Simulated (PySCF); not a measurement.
PySCF job for GeHF2Br, SMILES [F][GeH]([F])[Br], C-PCM-PBE0/def2-SVP. Geometry optimised at B3LYP-D3(BJ)/def2-SVP. This is a generated structure with no PubChem entry under its InChIKey; it may be hypothetical.

```python
import numpy as np
from pyscf import gto, scf, dft
from pyscf.solvent import pcm

mol = gto.M(
    atom='''
    Ge   -0.76867734    0.29969103   -0.00000000
    F    -1.45773882   -0.49685415    1.37008187
    F    -1.45773883   -0.49685415   -1.37008186
    Br    1.48583225   -0.06914304   -0.00000000
    H    -1.16715484    1.77326813   -0.00000000
    ''',
    basis='def2-SVP',
    charge=0,
    spin=0,
    max_memory=1600,
    verbose=3,
)
mf = dft.RKS(mol, xc='pbe0').density_fit(auxbasis='def2-universal-jkfit')
mf.grids.level = 3
mf.conv_tol = 1e-9
mf.max_cycle = 100
mf.kernel()
res = {}
for name, eps in {'water': 78.355, 'chlorobenzene': 5.6968, '1-octanol': 9.8629}.items():
    s = mf.PCM()
    s.with_solvent.method, s.with_solvent.eps, s.with_solvent.lebedev_order = 'C-PCM', eps, 29
    s.kernel(mf.make_rdm1())
    res[name] = (s.e_tot, eps, s.dip_moment(), s.mo_energy, s.converged)
    print(f'{name}: electrostatic solvation free energy {(s.e_tot - mf.e_tot) * 627.509474:.3f} kcal/mol')
```

Log of the run:

```
converged SCF energy = -4850.07761111385

WARN: PCM is an experimental feature. It is still in testing.
Features and APIs may be changed in the future.

converged SCF energy = -4850.08344916786
Dipole moment(X, Y, Z, Debye):  0.48968,  2.65806, -0.00000
water: electrostatic solvation free energy -3.663 kcal/mol

WARN: PCM is an experimental feature. It is still in testing.
Features and APIs may be changed in the future.

converged SCF energy = -4850.0823669638
Dipole moment(X, Y, Z, Debye):  0.49690,  2.55085, -0.00000
chlorobenzene: electrostatic solvation free energy -2.984 kcal/mol

WARN: PCM is an experimental feature. It is still in testing.
Features and APIs may be changed in the future.

converged SCF energy = -4850.08285295112
Dipole moment(X, Y, Z, Debye):  0.49387,  2.59864, -0.00000
1-octanol: electrostatic solvation free energy -3.289 kcal/mol
```

The calculation finished and met its thresholds.

Cost: very roughly 50 core-seconds.
